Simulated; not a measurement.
The lowest singlet and triplet of H4Si2 (SMILES [SiH2]=[SiH2]); geometries from B3LYP-D3(BJ)/def2-TZVP, each state relaxed from the structure named, with no frequency check.
Singlet (charge 0, multiplicity 1):
```xyz
6

Si    -1.0632    -0.0337     0.1832
Si     1.0632     0.0337    -0.1832
H     -1.8786     1.1724    -0.0738
H     -1.8023    -1.2861    -0.0831
H      1.8786    -1.1724     0.0738
H      1.8023     1.2861     0.0831
```

```csv
level,"gap E(singlet) − E(triplet), vertical, at the singlet's geometry (kJ/mol)",cost
U-HF/cc-pV(D+d)Z (spin-contaminated),-98.0,-
U-SVWN5/def2-TZVPP,-182.0,×0.7
R-PBE/def2-TZVPP,-159.8,×1
R-B3LYP/def2-TZVPP,-162.1,×2
U-PBE0/def2-TZVPP,-145.0,×3
U-wB97X-V/def2-TZVPP,-157.5,×8
R-B2PLYP/def2-TZVPP,-163.8,×2
U-SCS-MP2/cc-pV(T+d)Z (spin-contaminated),-132.5,-
R-CCSD/cc-pV(D+d)Z,-156.7,-
R-CCSD(T)/cc-pV(D+d)Z,-167.3,×0.8
U-CCSD(T)/cc-pV(D+d)Z (spin-contaminated),-163.3,×2
"SA-CASSCF(2,2)/cc-pV(T+d)Z",-152.5,-
"FIC-NEVPT4(SD) on SA-CASSCF(2,2)/cc-pV(T+d)Z",-166.8,-
"FIC-MRCISD+Q on SA-CASSCF(2,2)/cc-pV(T+d)Z",-166.3,-
```

The rows run from -182.0 (U-SVWN5/def2-TZVPP) to -98.0 kJ/mol (U-HF/cc-pV(D+d)Z (spin-contaminated)). The 3 R-functionals in def2-TZVPP without D3 or D4 span 4.0, from R-B2PLYP to R-PBE.

A positive gap puts the triplet lower; no zero-point energy. R- takes a restricted singlet. U- takes an unrestricted singlet (broken symmetry where lower, unprojected). The triplet is unrestricted in single-reference levels. Active spaces average the two states.

Cores are frozen in the correlated methods.

Doubts at one or more of the structures used: a restricted determinant that unrestricted orbitals would lower (R-B2PLYP/def2-TZVPP, R-CCSD/cc-pV(D+d)Z, R-CCSD(T)/cc-pV(D+d)Z); T1 above 0.05 (U-CCSD(T)/cc-pV(D+d)Z (spin-contaminated)).

The values were computed with Gaussian orbitals.

Costs are rough ratios of core time to R-PBE/def2-TZVPP (about 5 s over the structures, on one shared machine); a dash marks a level with no comparable run of its own.
